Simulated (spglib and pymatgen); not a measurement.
**HoZrCo4 structure problem**

Space group F-43m (No. 216); a = b = c = 7.018 Å, α = β = γ = 90.00°

```csv
atom,site,symmetry,x,y,z
Ho,4a,-43m,0.0000,0.0000,0.0000
Zr,4c,-43m,0.2500,0.2500,0.2500
Co,16e,.3m,0.6249,0.6249,0.6249
```

Problem. List the strongest reflections for Mo Kα radiation (λ = 0.71073 Å).

Solution. Simulated powder pattern, Mo Kα, λ = 0.71073 Å (kinematic, ideal powder, no thermal factors, no anomalous dispersion; the 30 strongest lines at most, above 1 %, up to 2θ = 45°):

```json
[
 {"2θ (°)": "10.06", "I/Imax (%)": "9.3", "hkl": "(111)"},
 {"2θ (°)": "11.63", "I/Imax (%)": "4.7", "hkl": "(200)"},
 {"2θ (°)": "16.47", "I/Imax (%)": "53", "hkl": "(220)"},
 {"2θ (°)": "19.34", "I/Imax (%)": "100", "hkl": "(311)"},
 {"2θ (°)": "20.21", "I/Imax (%)": "20", "hkl": "(222)"},
 {"2θ (°)": "25.50", "I/Imax (%)": "3.2", "hkl": "(331)"},
 {"2θ (°)": "26.18", "I/Imax (%)": "2.4", "hkl": "(420)"},
 {"2θ (°)": "28.73", "I/Imax (%)": "22", "hkl": "(422)"},
 {"2θ (°)": "30.51", "I/Imax (%)": "34", "hkl": "(511)+(333)"},
 {"2θ (°)": "33.29", "I/Imax (%)": "25", "hkl": "(440)"},
 {"2θ (°)": "34.86", "I/Imax (%)": "2.8", "hkl": "(531)"},
 {"2θ (°)": "35.37", "I/Imax (%)": "1.2", "hkl": "(442)+(600)"},
 {"2θ (°)": "37.36", "I/Imax (%)": "9.7", "hkl": "(620)"},
 {"2θ (°)": "38.79", "I/Imax (%)": "11", "hkl": "(533)"},
 {"2θ (°)": "39.25", "I/Imax (%)": "6.5", "hkl": "(622)"},
 {"2θ (°)": "42.40", "I/Imax (%)": "1.6", "hkl": "(711)+(551)"},
 {"2θ (°)": "44.54", "I/Imax (%)": "11", "hkl": "(642)"}
]
```

Structure: Materials Project mp-1223821, relaxed with DFT. By spglib and pymatgen, symprec 0.01 Å.
